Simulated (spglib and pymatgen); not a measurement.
## K2SiAs2 in Ibam

Space group Ibam (No. 72); a = 7.0089 Å, b = 13.3203 Å, c = 6.3602 Å, α = 90.00°, β = 90.00°, γ = 90.00°

```
atom  site  symmetry       x       y       z
----  ----  --------  ------  ------  ------
K       8j       ..m  0.1644  0.1434  0.0000
Si      4b       222  0.0000  0.5000  0.2500
As      8j       ..m  0.1663  0.3996  0.0000
```

All K atoms are moved by 0.15 Å along [100], the rest is kept.

Question: What space group results, and how do the sites split?

Answer: Orthorhombic, point group mm2 (order 4, from 8), Pearson symbol oI20. Geometry alone; nothing is said of energy. Sites in one of the equivalent settings:

Space group Ima2 (No. 46); a = 6.360 Å, b = 13.320 Å, c = 7.009 Å, α = 90.00°, β = 90.00°, γ = 90.00°

| atom | site | symmetry | x | y | z |
|---|---|---|---|---|---|
| K | 4b | m.. | 0.7500 | 0.1434 | 0.3930 |
| K | 4b | m.. | 0.2500 | 0.1434 | 0.0642 |
| Si | 4a | ..2 | 0.0000 | 0.0000 | 0.7500 |
| As | 4b | m.. | 0.2500 | 0.6004 | 0.4163 |
| As | 4b | m.. | 0.2500 | 0.3996 | 0.0837 |

The structure is the DFT-relaxed one (GGA, GGA+U or r2SCAN) of Materials Project entry mp-6984. Worked out with spglib and pymatgen to 0.01 Å.
